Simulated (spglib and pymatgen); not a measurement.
Space group P4mm (No. 99); a = b = 3.875 Å, c = 7.937 Å, α = β = γ = 90.00°

```
atom  site  symmetry       x       y       z
----  ----  --------  ------  ------  ------
Ba      1b       4mm  0.5000  0.5000  0.7465
Tm      1b       4mm  0.5000  0.5000  0.2096
Fe      1a       4mm  0.0000  0.0000  0.4479
Cu      1a       4mm  0.0000  0.0000  0.0010
O       2c      2mm.  0.0000  0.5000  0.0246
O       2c      2mm.  0.0000  0.5000  0.3749
O       1a       4mm  0.0000  0.0000  0.6839
```

### Question
Expand the sites to the full conventional cell.

### Answer
9 atoms, in fractional coordinates:

```csv
atom,x,y,z
Ba,0.5000,0.5000,0.7465
Tm,0.5000,0.5000,0.2096
Fe,0.0000,0.0000,0.4479
Cu,0.0000,0.0000,0.0010
O,0.0000,0.5000,0.0246
O,0.5000,0.0000,0.0246
O,0.0000,0.5000,0.3750
O,0.5000,0.0000,0.3750
O,0.0000,0.0000,0.6839
```

Coordinates from mp-1205946 of the Materials Project (computed, not measured). By spglib and pymatgen, symprec 0.01 Å.
